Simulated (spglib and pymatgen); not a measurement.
**SmHo3: one structure**

```
CELL_PARAMETERS angstrom
      7.22343     0.00000     0.00000
     -3.61172     6.25567     0.00000
      0.00000     0.00000     5.77579
ATOMIC_POSITIONS crystal
  Sm 0.66667 0.33333 0.25000
  Sm 0.33333 0.66667 0.75000
  Ho 0.33042 0.16521 0.75000
  Ho 0.66958 0.83479 0.25000
  Ho 0.16521 0.33042 0.25000
  Ho 0.83479 0.66958 0.75000
  Ho 0.83479 0.16521 0.75000
  Ho 0.16521 0.83479 0.25000
```

Question: Compute the reciprocal basis b1, b2, b3 (a_i·b_j = 2π δ_ij).

Answer: rows in 1/Å:
```
0.8698  0.5022  0.0000
0.0000  1.0044  0.0000
0.0000  0.0000  1.0878
```

Zone volume 0.9504 Å⁻³.

Question: How many irreducible k-points remain of a Γ-centred 7×7×8 mesh, with time reversal?

Answer: 40 of 392.

The structure is the DFT-relaxed one (GGA, GGA+U or r2SCAN) of Materials Project entry mp-1187022. By spglib and pymatgen, symprec 0.01 Å.
